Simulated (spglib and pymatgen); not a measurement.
Simulated powder pattern, Fe Kα, λ = 1.93735 Å (kinematic, ideal powder, no thermal factors, no anomalous dispersion; the 14 strongest lines at most, above 1 %, up to 2θ = 90°):

```csv
2θ (°),I/Imax (%)
37.68,45
41.08,14
45.67,41
47.63,31
53.24,76
53.79,100
55.00,21
55.43,34
55.54,15
60.64,15
79.10,22
79.80,13
80.10,13
80.45,20
```

Q: Pick the candidate that matches the pattern.
A. Tb5Si3C, P6₃/mcm (No. 193), a = b = 8.4917 Å, c = 6.4779 Å, α = β = 90.00°, γ = 120.00°
B. TbFeB4, Pbam (No. 55), a = 5.9035 Å, b = 11.4335 Å, c = 3.4288 Å, α = β = γ = 90.00°
C. Tb2Fe17C3, R-3m, hexagonal axes (No. 166), a = b = 8.6475 Å, c = 12.4979 Å, α = β = 90.00°, γ = 120.00°
D. Tb3(MnC3)2, P6₃/m (No. 176), a = b = 8.1114 Å, c = 4.9965 Å, α = β = 90.00°, γ = 120.00°

A: C, Tb2Fe17C3, R-3m, hexagonal axes (No. 166), a = b = 8.6475 Å, c = 12.4979 Å, α = β = 90.00°, γ = 120.00°

Other candidates: TbFeB4, DFT-relaxed, Materials Project mp-1208346; Tb5Si3C, DFT-relaxed, Materials Project mp-1105676; Tb3(MnC3)2, DFT-relaxed, Materials Project mp-28827.

Structure: Materials Project mp-1191539, relaxed with DFT. (spglib and pymatgen; tolerance 0.01 Å.)
